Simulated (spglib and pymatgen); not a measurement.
Y3Ge5 in Fdd2

Space group Fdd2 (No. 43); a = 5.769 Å, b = 17.369 Å, c = 13.740 Å, α = 90.00°, β = 90.00°, γ = 90.00°

| atom | site | symmetry | x | y | z |
|---|---|---|---|---|---|
| Y | 8a | ..2 | 0.0000 | 0.0000 | 0.5040 |
| Y | 16b | 1 | 0.2361 | 0.0829 | 0.2466 |
| Ge | 16b | 1 | 0.0602 | 0.3146 | 0.0987 |
| Ge | 16b | 1 | 0.2489 | 0.0873 | 0.6678 |
| Ge | 8a | ..2 | 0.0000 | 0.0000 | 0.0616 |

Task: Decompose the zone-centre vibrations into irreducible representations and say which are IR or Raman active.

Result: Point group mm2, 16 atoms in the primitive cell, 48 modes. Γ = 11A1 + 11A2 + 13B1 + 13B2. Acoustic: A1 + B1 + B2. IR active: 10A1 + 12B1 + 12B2. Raman active: 10A1 + 11A2 + 12B1 + 12B2. Silent: none. (Labels as in phonopy's character tables, standard setting.)

Task: State what symmetry allows for the dielectric, piezoelectric and elastic tensors.

Result: 
- Point group: mm2
- Centre of inversion: no
- Chiral (Sohncke) group: no
- Spontaneous polarisation: allowed, components z
- Dielectric tensor: 3 independent; non-zero ε11, ε22, ε33
- Piezoelectric tensor: 5 independent; non-zero d15, d24, d31, d32, d33
- Elastic tensor: 9 independent; non-zero C11, C12, C13, C22, C23, C33, C44, C55, C66

(Cartesian frame: a along x, b in the xy plane; Voigt indices.)

Coordinates from mp-17118 of the Materials Project (computed, not measured). Worked out with spglib and pymatgen to 0.01 Å.
